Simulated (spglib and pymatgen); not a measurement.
LiNiRhF$_{6}$: tetragonal, a = 4.7064 Å, b = 4.7064 Å, c = 9.3192 Å, α = 90.00°, β = 90.00°, γ = 90.00°.

Task: Give the spacings of the planes (2 1 -1) and (122) and the angle between them.

Result: d(2 1 -1) = 2.053 Å, d(122) = 1.918 Å, angle between normals 51.6°; both lie in the zone [4 -5 3].

Task: Give the spacings of the planes (212) and (0 -1 2) and the angle between them.

Result: d(212) = 1.918 Å, d(0 -1 2) = 3.311 Å, angle between normals 89.7°; both lie in the zone [2 -2 -1].

Task: Compute d for (131) and (122) and their interplanar angle.

Result: d(131) = 1.470 Å, d(122) = 1.918 Å, angle between normals 17.1°; both lie in the zone [4 -1 -1].

The structure is the DFT-relaxed one (GGA, GGA+U or r2SCAN) of Materials Project entry mp-1222366. By spglib and pymatgen, symprec 0.01 Å.
